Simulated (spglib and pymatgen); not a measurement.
# TlAgTe structure problem

TlAgTe: orthorhombic, a = 8.7601 Å, b = 4.9080 Å, c = 7.9593 Å, α = 90.00°, β = 90.00°, γ = 90.00°.

Q: Compute d for (-1 3 0) and (010) and their interplanar angle.

A: d(-1 3 0) = 1.608 Å, d(010) = 4.908 Å, angle between normals 10.6°; both lie in the zone [0 0 -1].

Q: Compute d for (2 -1 1) and (100) and their interplanar angle.

A: d(2 -1 1) = 3.023 Å, d(100) = 8.760 Å, angle between normals 46.4°; both lie in the zone [011].

Q: Give the spacings of the planes (121) and (-1 1 0) and the angle between them.

A: d(121) = 2.265 Å, d(-1 1 0) = 4.282 Å, angle between normals 47.2°; both lie in the zone [-1 -1 3].

The structure is the DFT-relaxed one (GGA, GGA+U or r2SCAN) of Materials Project entry mp-5874. By spglib and pymatgen, symprec 0.01 Å.
